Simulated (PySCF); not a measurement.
Gas-phase reaction: 6 BH₂F + B → 2 B₂H₆ + 3 BF₂

Method: PySCF energies plus ideal-gas RRHO corrections (1 bar). † marks an energy on the PBE0/def2-TZVP geometry and frequencies. CCSD(T) freezes the core. Open shells (unrestricted): B (multiplicity 2), BF₂ (multiplicity 2); the rest are closed-shell singlets. Spin-orbit splitting is ignored; it lowers the true energy and changes the entropy of B. BH₂F: computed as isolated molecules; such fragments, hydroxides, amides, oligomers or adducts are transient or little studied in the gas. CCSD(T) isn't extrapolated to the basis-set limit.

CCSD(T)/def2-SVP† gives ΔH°(298 K) = -95 kJ.

Q: What do HF/def2-TZVP†, PBE0/def2-QZVP†, PBE0/def2-SVP† give?

A: HF/def2-TZVP†: -35 kJ; PBE0/def2-QZVP†: -232 kJ; PBE0/def2-SVP†: -223 kJ. For scale, ΔH°(298 K) is -95 kJ at this level, -136 kJ at ωB97M-V/def2-TZVP†, and runs from -363 to 26 kJ over the 20 levels computed.
